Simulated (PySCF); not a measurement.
Gas-phase reaction: 4 C₃H₄ (allene) + H₂ = 3 C₄H₆ (butadiene)

Method: PySCF energies (xtb for GFN2) plus ideal-gas RRHO corrections (1 bar). The comparison is the NASA 1993 polynomial table, which mixes measured and estimated data. † marks an energy on the PBE0/def2-TZVP geometry and frequencies; other levels use their own. MP2 and CCSD(T) freeze the core. 6-31G* has spherical d functions here. All species are closed-shell singlets. MP2 isn't extrapolated to the basis-set limit. CCSD(T) isn't extrapolated to the basis-set limit.

| level | ΔH°(298 K), kJ |
|---|---|
| table | -433.7 |
| CCSD(T)/def2-SVP† | -446.2 |
| GFN2-xTB | (withheld) |
| HF/6-31G* | -437.4 |
| HF/def2-TZVP† | (withheld) |
| MP2/def2-TZVPP† | -442.3 |
| PBE/def2-SVP | -413.9 |
| PBE0/def2-QZVP† | -417.4 |
| PBE0/def2-SVP† | -447.9 |
| r2SCAN/def2-TZVP† | (withheld) |
| LDA/def2-TZVP† | (withheld) |

Problem. Fill in the missing entries.

Solution. 
- GFN2-xTB, ΔH°(298 K), kJ: -407.6
- HF/def2-TZVP†, ΔH°(298 K), kJ: -410.4
- r2SCAN/def2-TZVP†, ΔH°(298 K), kJ: -398.8
- LDA/def2-TZVP†, ΔH°(298 K), kJ: -445.9
